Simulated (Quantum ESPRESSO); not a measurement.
```
CELL_PARAMETERS angstrom
      8.56195     0.00000     0.00000
      0.00000     4.27270     0.00000
      0.00000     0.00000     6.07711
ATOMIC_POSITIONS crystal
  Pb 0.12349 0.75000 0.73570
  Pb 0.87651 0.25000 0.26430
  Pb 0.37651 0.25000 0.23570
  Pb 0.62349 0.75000 0.76430
  S  0.84835 0.25000 0.79474
  S  0.15165 0.75000 0.20526
  S  0.65165 0.75000 0.29474
  S  0.34835 0.25000 0.70526
```
The geometry is a computed Materials Project entry, not a measured one. It is PbS in Pnma; whether this form has been observed was not checked. Stability against distortions was not tested.

A lattice sum over point charges, one formal value an element (Pb +2, S -2), with no Sternheimer factor, costs far less than a self-consistent run. Taken along the main axis of each site's self-consistent tensor, it gives:

```tsv
site	V along that axis, point charges (a.u.)
Pb (atoms 1, 2, 3, 4)	0.007
S (atoms 5, 6, 7, 8)	0.002
```

Task: How do the values of a PBE PAW density (pw.x of a modified build of Quantum ESPRESSO, JTH datasets) with the all-electron reconstruction of Petrilli and co-workers compare?

Result: 
| site | Vzz, PAW (a.u.) | PAW over point charges |
|---|---|---|
| Pb | -0.299 | -44 |
| S | -0.072 | – |
Along that axis the sign differs on Pb.  Cores are frozen. Against all-electron runs on small test molecules, this scheme's |Vzz| missed by −3 % on S. Pb had no test against all-electron runs. Spin–orbit coupling is left out, a limit on Pb.
